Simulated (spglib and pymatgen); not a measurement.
Space group Imm2 (No. 44); a = 4.0589 Å, b = 15.3517 Å, c = 9.6171 Å, α = β = γ = 90.00°

```tsv
atom	site	symmetry	x	y	z
Er	4d	m..	0.5000	0.1398	0.2395
Er	2a	mm2	0.0000	0.0000	0.9949
Er	4d	m..	0.0000	0.1260	0.5855
Er	4d	m..	0.0000	0.3158	0.3758
Ag	4d	m..	0.0000	0.2359	0.0708
Te	2b	mm2	0.0000	0.5000	0.2349
Te	2a	mm2	0.0000	0.0000	0.3362
```

Q: List all atoms of the conventional cell.

A: 22 atoms, in fractional coordinates:

```tsv
atom	x	y	z
Er	0.0000	0.3602	0.7395
Er	0.0000	0.6398	0.7395
Er	0.5000	0.1398	0.2395
Er	0.5000	0.8602	0.2395
Er	0.0000	0.0000	0.9949
Er	0.5000	0.5000	0.4949
Er	0.0000	0.1260	0.5855
Er	0.0000	0.8740	0.5855
Er	0.5000	0.3740	0.0855
Er	0.5000	0.6260	0.0855
Er	0.0000	0.3158	0.3758
Er	0.0000	0.6842	0.3758
Er	0.5000	0.1842	0.8758
Er	0.5000	0.8158	0.8758
Ag	0.0000	0.2359	0.0708
Ag	0.0000	0.7641	0.0708
Ag	0.5000	0.2641	0.5708
Ag	0.5000	0.7359	0.5708
Te	0.0000	0.5000	0.2349
Te	0.5000	0.0000	0.7349
Te	0.0000	0.0000	0.3362
Te	0.5000	0.5000	0.8362
```

The structure is the DFT-relaxed one (GGA, GGA+U or r2SCAN) of Materials Project entry mp-1213175. (spglib and pymatgen; tolerance 0.01 Å.)
